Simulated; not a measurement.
A self-consistent single point of NiSb (P3m1, 4 atoms in the cell) with the unnamed code.

Method of the run: PBE (plane waves, PAW; the unnamed code).

The change in words: lattice scaled by 0.98; kpoints.mp_grid.grid: 10 10 7 → 19 19 13; scf.occupations.width: 0.0073 Ry → 0.0037 Ry. Reference geometry:
```xyz
4
Lattice="1.9591 -3.3933 0.0000 1.9591 3.3933 0.0000 0.0000 0.0000 5.1146" Properties=species:S:1:pos:R:3 pbc="T T T"
Ni     0.0000     0.0000     2.6073
Ni     0.0000     0.0000     0.0000
Sb     1.9591     1.1311     1.2787
Sb     1.9591    -1.1311     3.8360
```

Reference input (self-consistent single point, DFT, PBE, plane waves, default PAW files): basis.ecutwfc = 30.9 Ry; kpoints.mp_grid.grid = 10 10 7; hamiltonian.xc = pbe; hamiltonian.pseudopotentials = {kind: paw} (the program's default PAW files); scf.occupations.method = gaussian; scf.occupations.width = 0.0073 Ry. This run's input differs from it in these lines:

Input for the unnamed code:
```diff
@@ -2,5 +2,5 @@
   lattice:
-    - [1.959105, -3.393269, 0.000000]
-    - [1.959105, 3.393269, 0.000000]
-    - [0.000000, 0.000000, 5.114610]
+    - [1.919923, -3.325404, 0.000000]
+    - [1.919923, 3.325404, 0.000000]
+    - [0.000000, 0.000000, 5.012318]
   atoms:
@@ -14,3 +14,3 @@
   mp_grid:
-    grid: [10, 10, 7]
+    grid: [19, 19, 13]
 hamiltonian:
@@ -22,3 +22,3 @@
     method: gaussian
-    width: 0.0073 Ry
+    width: 0.0037 Ry
 output:
```

Output, abridged:

```
SCF iter   1: F=—  HF=-24649.180998 eV  |F-HF|=—  |Δ(HF+E_count)|=         —  Δρ=5.49e-3  dr2=1.24e-2  ethr=1.77e-3  ⟨swp⟩=6.5  Hψ=73701  notcnv=0  defer=35
all-band conjugate gradients solve this SCF's bands
preconditioner: auto → Kerker (q_TF=auto, 2.742 Å⁻¹)
SCF iter   2: F=—  HF=-24649.179640 eV  |F-HF|=—  |Δ(HF+E_count)|=   1.36e-3  Δρ=1.84e-3  dr2=1.70e-3  ethr=1.89e-5  ⟨swp⟩=2.0  Hψ=35321  notcnv=0  defer=282
   [... lines left out ...]
SCF iter   4: F=—  HF=-24649.179472 eV  |F-HF|=—  |Δ(HF+E_count)|=   3.24e-5  Δρ=1.46e-4  dr2=1.88e-5  ethr=7.16e-7  ⟨swp⟩=1.9  Hψ=20174  notcnv=0  defer=282
SCF iter   5: F=—  HF=-24649.179475 eV  |F-HF|=—  |Δ(HF+E_count)|=   2.82e-6  Δρ=5.50e-5  dr2=1.24e-6  ethr=2.85e-8  ⟨swp⟩=2.1  Hψ=24251  notcnv=0  defer=282
SCF iter   6: F=—  HF=-24649.179475 eV  |F-HF|=—  |Δ(HF+E_count)|=   1.54e-7  Δρ=1.12e-5  dr2=1.06e-7  ethr=1.87e-9  ⟨swp⟩=2.0  Hψ=23961  notcnv=0  defer=282
SCF iter   7: F=-24649.179475 eV  HF=-24649.179475 eV  |F-HF|=1.43e-9  |Δ(HF+E_count)|=   2.62e-9  Δρ=3.78e-6  dr2=6.80e-9  ethr=1.52e-10  ⟨swp⟩=8.1  Hψ=82595  notcnv=0
SCF 1 converged in 7 iterations: F = -24649.179475 eV  dr2 = 6.80e-9
Free energy (F): -24649.179475 eV
Internal energy: -24649.177616 eV  (E = F + TS)
E sigma→0 (E₀):  -24649.178546 eV
Entropy (-TS):   -0.001859 eV (-0.465 meV/atom)
Fermi energy:    16.744004 eV
--- Forces (eV/Å), atoms counted from 1 ---
  atom   1  Ni    -0.00000000     0.00000000    -0.60965689
  atom   2  Ni     0.00000000     0.00000000     0.35486873
  atom   3  Sb    -0.00000000    -0.00000000     0.12427187
  atom   4  Sb     0.00000000     0.00000000     0.13051474
--- Stress (GPa, compression-positive) ---
       14.396231       0.000000       0.000000
        0.000000      14.396231      -0.000000
        0.000000       0.000000      13.451417
  P = ⅓ Tr σ = 14.0813 GPa (140.813 kbar)
  The stress holds the Pulay correction. Without it, at fixed plane waves, as pw.x and ABINIT print it: P = 14.0065 GPa
```

The run converged in 7 iterations. Against the reference run the free energy rises by 57.3 meV/atom, the pressure goes from 4.78 to 14.08 GPa and the largest force goes from 0.478 to 0.610 eV/Å.

The starting cell has typed, rounded lattice constants, without a prior relaxation at this level. Its lattice was rescaled by up to half a per cent. One atom was moved a little off its site on purpose. For this run, on top of that: lattice scaled by 0.98. Spin polarisation is off. With a pressure of about 14 GPa the cell is away from its equilibrium volume at this level. The unnamed code's pressure includes its estimate of the finite-basis (Pulay) stress.

Cost on one core of a shared machine: roughly 70 s.
